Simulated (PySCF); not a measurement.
Gas-phase reaction: TeF4 + 2 HF → H2Te + 3 F2

Computed with PySCF and rigid-rotor harmonic-oscillator thermochemistry at 1 bar. † marks an energy on the PBE0/def2-TZVP geometry and frequencies; other levels use their own. MP2 and CCSD(T) freeze the core. All species are closed-shell singlets. Te: scalar-relativistic def2 core potential, no spin-orbit coupling. MP2 isn't extrapolated to the basis-set limit; its ΔH°(298 K) is 1474.0 kJ in def2-SVP and 1620.9 kJ in def2-TZVPP. CCSD(T) isn't extrapolated to the basis-set limit; its ΔH°(298 K) is 1367.5 kJ in def2-SVP and 1522.8 kJ in def2-TZVPP. The harmonic model lacks anharmonicity and excited electronic states, which grow with temperature; levels with a mode under 35 cm⁻¹ are left out.

| level | ΔE electronic, kJ | ΔH°(298 K), kJ | ΔS°(298 K), J/K | ΔG°(800 K), kJ |
|---|---|---|---|---|
| BLYP/def2-TZVP† | 1495 | 1474 | 159 | 1353 |
| CCSD(T)/def2-TZVPP† | 1543 | 1523 | 159 | 1401 |
| M06-2X/def2-TZVP† | 1631 | 1610 | 159 | 1488 |
| MP2/def2-TZVPP† | 1641 | 1621 | 159 | 1499 |
| PBE/def2-SVP | 1378 | 1357 | 152 | 1240 |
| PBE0/def2-SVP† | 1411 | 1391 | 159 | 1269 |
| PBE0/def2-TZVP | 1556 | 1535 | 159 | 1414 |
| r2SCAN/def2-TZVP† | 1577 | 1556 | 159 | 1434 |
| LDA/def2-TZVP† | 1596 | 1575 | 159 | 1453 |
| ωB97X-V/def2-TZVP† | 1560 | 1539 | 159 | 1417 |
ΔH° is lowest at PBE/def2-SVP and highest at MP2/def2-TZVPP†. No reference value is set beside these.
